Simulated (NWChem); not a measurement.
```csv
,SMILES,formula,geometry optimised at
A,C([SiH2]CN)#C,C3H7NSi,PBE0/def2-SVP
B,OC(C(F)(F)F)C(F)(F)F,C3H2F6O,PBE-D3(BJ)/def2-SVP
C,O[SiH2]CF,CH5FOSi,B3LYP/6-31G* (spherical d)
D,c1nc[nH]n1,C2H3N3,PBE-D3(BJ)/def2-SVP
```

Q: Rank by solvation free energy in water, lowest first, as NWChem gives it at B3LYP/def2-SVP with SMD on gas-phase geometries. Flexible species stand in one conformer each, which need not be the lowest.

A: D (-9.8 kcal/mol), C (-3.6 kcal/mol), B (-2.8 kcal/mol), A (-0.9 kcal/mol)
